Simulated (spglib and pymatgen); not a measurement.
```
CELL_PARAMETERS angstrom
      6.04308     0.00000     0.00000
     -3.02154     5.23346     0.00000
      0.00000     0.00000    12.55738
ATOMIC_POSITIONS crystal
  Ag 0.00000 0.00000 0.87832
  Ag 0.00000 0.00000 0.12168
  Ag 0.00000 0.00000 0.62168
  Ag 0.00000 0.00000 0.37832
  Ag 0.50000 0.50000 0.00000
  Ag 0.50000 0.00000 0.00000
  Ag 0.00000 0.50000 0.00000
  Ag 0.50000 0.50000 0.50000
  Ag 0.00000 0.50000 0.50000
  Ag 0.50000 0.00000 0.50000
  Hg 0.66667 0.33333 0.75000
  Hg 0.33333 0.66667 0.25000
  Sb 0.33333 0.66667 0.75000
  Sb 0.66667 0.33333 0.25000
  O  0.60489 0.65122 0.84214
  O  0.39511 0.34878 0.15786
  O  0.34878 0.95367 0.84214
  O  0.65122 0.04633 0.15786
  O  0.04633 0.39511 0.84214
  O  0.95367 0.60489 0.15786
  O  0.34878 0.39511 0.65786
  O  0.65122 0.60489 0.34214
  O  0.04633 0.65122 0.65786
  O  0.95367 0.34878 0.34214
  O  0.60489 0.95367 0.65786
  O  0.39511 0.04633 0.34214
```

Question: Convert this structure to an XYZ file.

Answer: 
```xyz
26
Lattice="6.0431 0.0000 0.0000 -3.0215 5.2335 0.0000 0.0000 0.0000 12.5574" Properties=species:S:1:pos:R:3 pbc="T T T"
Ag     0.0000     0.0000    11.0294
Ag     0.0000     0.0000     1.5280
Ag     0.0000     0.0000     7.8067
Ag     0.0000     0.0000     4.7507
Ag     1.5108     2.6167     0.0000
Ag     3.0215     0.0000     0.0000
Ag    -1.5108     2.6167     0.0000
Ag     1.5108     2.6167     6.2787
Ag    -1.5108     2.6167     6.2787
Ag     3.0215     0.0000     6.2787
Hg     3.0215     1.7445     9.4180
Hg     0.0000     3.4890     3.1393
Sb     0.0000     3.4890     9.4180
Sb     3.0215     1.7445     3.1393
O      1.6877     3.4081    10.5751
O      1.3338     1.8253     1.9823
O     -0.7739     4.9910    10.5751
O      3.7954     0.2425     1.9823
O     -0.9139     2.0678    10.5751
O      3.9354     3.1657     1.9823
O      0.9139     2.0678     8.2610
O      2.1077     3.1657     4.2964
O     -1.6877     3.4081     8.2610
O      4.7093     1.8253     4.2964
O      0.7739     4.9910     8.2610
O      2.2477     0.2425     4.2964
```

Coordinates from mp-1194068 of the Materials Project (computed, not measured). Worked out with spglib and pymatgen to 0.01 Å.
